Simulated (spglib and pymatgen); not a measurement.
**BaSiPd in P2₁3**

```cif
data_Ba4Pd4Si4
_chemical_formula_sum 'Ba4 Si4 Pd4'
_space_group_name_H-M_alt 'P213'
_space_group_IT_number 198
_space_group_name_Hall 'P 2ac 2ab 3'
_cell_length_a 6.71989
_cell_length_b 6.71989
_cell_length_c 6.71989
_cell_angle_alpha 90.000
_cell_angle_beta 90.000
_cell_angle_gamma 90.000
loop_
_atom_site_label
_atom_site_type_symbol
_atom_site_symmetry_multiplicity
_atom_site_Wyckoff_symbol
_atom_site_fract_x
_atom_site_fract_y
_atom_site_fract_z
_atom_site_occupancy
Ba1 Ba 4 a 0.13486 0.13486 0.13486 1
Si1 Si 4 a 0.84493 0.84493 0.84493 1
Pd1 Pd 4 a 0.40539 0.40539 0.40539 1
```

### Question
What layers does a cut along (110) meet, and what is the surface unit cell?

### Answer
Surface mesh 6.720 Å × 9.503 Å, angle 90.0°, area 63.86 Å². The stacking repeats (up to a lateral shift) every 4.752 Å. Layers (atoms within 0.1 Å grouped), per mesh:

```json
[
 {"layer": "1", "height (Å)": "0.00", "atoms": "Pd Si Ba", "gap to next (Å)": "0.90"},
 {"layer": "2", "height (Å)": "0.90", "atoms": "Pd Si", "gap to next (Å)": "0.57"},
 {"layer": "3", "height (Å)": "1.48", "atoms": "Si Pd", "gap to next (Å)": "0.90"},
 {"layer": "4", "height (Å)": "2.38", "atoms": "Pd Ba Si", "gap to next (Å)": "1.09"},
 {"layer": "5", "height (Å)": "3.47", "atoms": "Ba", "gap to next (Å)": "0.19"},
 {"layer": "6", "height (Å)": "3.66", "atoms": "Ba", "gap to next (Å)": "1.09"}
]
```

Structure: Materials Project mp-1102609, relaxed with DFT. Worked out with spglib and pymatgen to 0.01 Å.
